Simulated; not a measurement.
Space group P6₃/mmc (No. 194); a = 2.8947 Å, b = 2.8947 Å, c = 5.0144 Å, α = 90.00°, β = 90.00°, γ = 120.00°

```json
[
 {"atom": "Ni", "site": "2a", "symmetry": "-3m.", "x": "0.0000", "y": "0.0000", "z": "0.0000"},
 {"atom": "O", "site": "2c", "symmetry": "-6m2", "x": "0.3333", "y": "0.6667", "z": "0.2500"}
]
```

All O atoms are moved by 0.15 Å along [111], the rest is kept.

Give the symmetry of the changed crystal and its independent sites.

Monoclinic, point group m (order 2, from 24), Pearson symbol mS8. Sites in one of the equivalent settings:

Space group Cc (No. 9); a = 2.8947 Å, b = 5.0138 Å, c = 5.0144 Å, α = β = γ = 90.00°

```json
[
 {"atom": "Ni", "site": "4a", "symmetry": "1", "x": "0.0000", "y": "0.0000", "z": "0.0000"},
 {"atom": "O", "site": "4a", "symmetry": "1", "x": "0.0259", "y": "0.6667", "z": "0.2759"}
]
```

Relaxed structure: r2SCAN, magnetic, in a state not proven the lowest, no dispersion term. The cell is a decorated prototype, which may or may not be a known phase. (spglib and pymatgen; tolerance 0.01 Å.)
